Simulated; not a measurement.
The molecule NiSe, closed-shell singlet (lowest of 2S+1 = 1, 3, 5 at CCSD(T)/def2-TZVPP on PBE0 minima; our sources give no spin for the ground state, which may be another). No spin–orbit coupling. Ni is treated without relativity. Se is treated without relativity. The T1 diagnostic near the minimum is 0.117, so single-reference values are doubtful.

The constants come from a fifth-degree fit in 1/R (seven points, main isotopes). In def2 and cc sets the state is the lowest found near the PBE0 minimum, followed along R. The singlet is held restricted.

Run with an electronic-structure code (Gaussian basis) for Hartree–Fock, density functionals and correlated methods. Values without a source in brackets are computed.

Energies at CAM-B3LYP/def2-TZVPP:

| R (Å) | E (hartree) |
|---|---|
| 1.933655 | -3910.03750566 |
| 1.985635 | -3910.04279471 |
| 2.033456 | -3910.04513648 |
| 2.087515 | -3910.04545609 |
| 2.141575 | -3910.04382092 |
| 2.203951 | -3910.04006761 |
| 2.276723 | -3910.03383203 |

### Question
With a reduced mass of 33.5867 u, find the minimum, the force constant and the constants.

### Answer
A fifth-degree polynomial in 1/R puts the minimum at r_e = 2.0679 Å with force constant 318 N/m. Then ω_e = (1/2πc)√(k/μ) = 401 cm⁻¹ and B_e = h/(8π²cμr_e²) = 0.1174 cm⁻¹; the cubic and quartic terms give α_e = 0.00044 and ω_e x_e = 1.0 cm⁻¹.

The program is a first-principles code.
